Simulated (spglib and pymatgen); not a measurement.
Cs3FeO3 in P2₁/c

Space group P2₁/c (No. 14); a = 7.3018 Å, b = 12.1257 Å, c = 7.7549 Å, α = γ = 90.00°, β = 104.74°

| atom | site | symmetry | x | y | z |
|---|---|---|---|---|---|
| Cs | 4e | 1 | 0.4544 | 0.2051 | 0.4978 |
| Cs | 4e | 1 | 0.3351 | 0.9908 | 0.1326 |
| Cs | 4e | 1 | 0.0218 | 0.7441 | 0.4128 |
| Fe | 4e | 1 | 0.1560 | 0.5086 | 0.1501 |
| O | 4e | 1 | 0.1185 | 0.0323 | 0.3977 |
| O | 4e | 1 | 0.7042 | 0.1351 | 0.2695 |
| O | 4e | 1 | 0.2524 | 0.3893 | 0.2967 |

Do the factor-group analysis of the Γ-point phonons.

Point group 2/m, 28 atoms in the primitive cell, 84 modes. Γ = 21Ag + 21Bg + 21Au + 21Bu. Acoustic: Au + 2Bu. IR active: 20Au + 19Bu. Raman active: 21Ag + 21Bg. Silent: none. (Labels as in phonopy's character tables, standard setting.)

Which tensor components does the point group allow?


```
Quantity                                                                                                    Result
------------------------  ----------------------------------------------------------------------------------------
Point group                                                                                                    2/m
Centre of inversion                                                                                            yes
Chiral (Sohncke) group                                                                                          no
Spontaneous polarisation                                                                                 forbidden
Dielectric tensor                                                       4 independent; non-zero ε11, ε22, ε33, ε13
Piezoelectric tensor                                                                                      all zero
Elastic tensor            13 independent; non-zero C11, C12, C13, C15, C22, C23, C25, C33, C35, C44, C46, C55, C66
```

(Cartesian frame: b along y, a along x; Voigt indices.)

Structure: Materials Project mp-1193066, relaxed with DFT. (spglib and pymatgen; tolerance 0.01 Å.)
